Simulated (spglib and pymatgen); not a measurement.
## YSe: one structure

The cell below is in an arbitrary setting: basis, origin, orientation and order of atoms are not standard.

```cif
data_Se2Y2
_chemical_formula_sum 'Se2 Y2'
_space_group_name_H-M_alt 'P 1'
_space_group_IT_number 1
_cell_length_a 5.75677
_cell_length_b 5.75677
_cell_length_c 4.07064
_cell_angle_alpha 90.000
_cell_angle_beta 135.000
_cell_angle_gamma 90.000
loop_
_space_group_symop_operation_xyz
  'x, y, z'
loop_
_atom_site_label
_atom_site_type_symbol
_atom_site_fract_x
_atom_site_fract_y
_atom_site_fract_z
_atom_site_occupancy
Se1 Se 0.51963 0.96343 0.81460 1
Se2 Se 0.01963 0.46343 0.81460 1
Y1 Y 0.01963 0.96343 0.81460 1
Y2 Y 0.51963 0.46343 0.81460 1
```

### Question
What is the symmetry of this crystal? Give space group, standard cell and sites.

### Answer
Cubic, point group m-3m, Pearson symbol cF8, rock salt structure; the primitive cell holds 2 atoms. Sites, in one of the equivalent choices of origin:

Space group Fm-3m (No. 225); a = b = c = 5.757 Å, α = β = γ = 90.00°

```
atom  site  symmetry       x       y       z
----  ----  --------  ------  ------  ------
Y       4b      m-3m  0.5000  0.5000  0.5000
Se      4a      m-3m  0.0000  0.0000  0.0000
```

Coordinates from mp-2637 of the Materials Project (computed, not measured). (spglib and pymatgen; tolerance 0.01 Å.)
